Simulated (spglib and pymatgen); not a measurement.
```cif
data_Au21Cs12Sn6
_chemical_formula_sum 'Cs12 Sn6 Au21'
_space_group_name_H-M_alt 'R-3m :H'
_space_group_IT_number 166
_space_group_name_Hall '-R 3 2"'
_cell_length_a 6.93108
_cell_length_b 6.93108
_cell_length_c 29.69523
_cell_angle_alpha 90.000
_cell_angle_beta 90.000
_cell_angle_gamma 120.000
loop_
_atom_site_label
_atom_site_type_symbol
_atom_site_symmetry_multiplicity
_atom_site_Wyckoff_symbol
_atom_site_fract_x
_atom_site_fract_y
_atom_site_fract_z
_atom_site_occupancy
Cs1 Cs 6 c 0.00000 0.00000 0.18711 1
Cs2 Cs 6 c 0.00000 0.00000 0.31506 1
Sn1 Sn 6 c 0.00000 0.00000 0.44956 1
Au1 Au 18 h 0.13521 0.27042 0.07658 1
Au2 Au 3 a 0.00000 0.00000 0.00000 1
```

Question: Decompose the zone-centre vibrations into irreducible representations and say which are IR or Raman active.

Answer: Point group -3m, 13 atoms in the primitive cell, 39 modes. Γ = 5A1g + A2g + 6Eg + A1u + 6A2u + 7Eu. Acoustic: A2u + Eu. IR active: 5A2u + 6Eu. Raman active: 5A1g + 6Eg. Silent: A2g + A1u. (Labels as in phonopy's character tables, standard setting.)

Coordinates from mp-510696 of the Materials Project (computed, not measured). By spglib and pymatgen, symprec 0.01 Å.
